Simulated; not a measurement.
Someone proposes this structure and relaxes it. [Al(Me)2Cl]+, ligands placed rigidly round Al1: T-shaped.

```xyz
10

Al    -0.2039    -0.0009     0.0000
C     -0.2039    -0.0009     1.9954
H     -0.8263    -0.8042     2.3978
H     -0.6042     0.9314     2.4053
H      0.7998    -0.1195     2.4144
C     -0.2039    -0.0009    -1.9954
H      0.7191     0.4204    -2.4056
H     -1.0251     0.5890    -2.4134
H     -0.2864    -1.0134    -2.3985
Cl     1.8346    -0.0009     0.0000
```
Charge +1, spin multiplicity 2.

**Question.** Does this structure survive relaxation with PBE0/def2-TZVP, unrestricted, and what comes out?

**Answer.** After 37 energy evaluations the energy has fallen by 140.5 kJ/mol and the intended bonds are there, in a shape that is planar with angles of 106°, 115° and 139°. The end point (Cs): minimum.

Final distances Al1–C2 1.962 Å, Al1–C6 2.134 Å, Al1–Cl10 2.035 Å; angles at Al1 106, 115, 139°.

At the end point <S²> = 0.76. Bonds are judged by distance (1.2 times the sum of covalent radii, 1.32 for bridging hydrogen, 1.5 where pieces are held stiffly; atoms across a flat four-ring of two O, N, S or halogen bridges, and doubly bridged s-block atoms, are not joined).
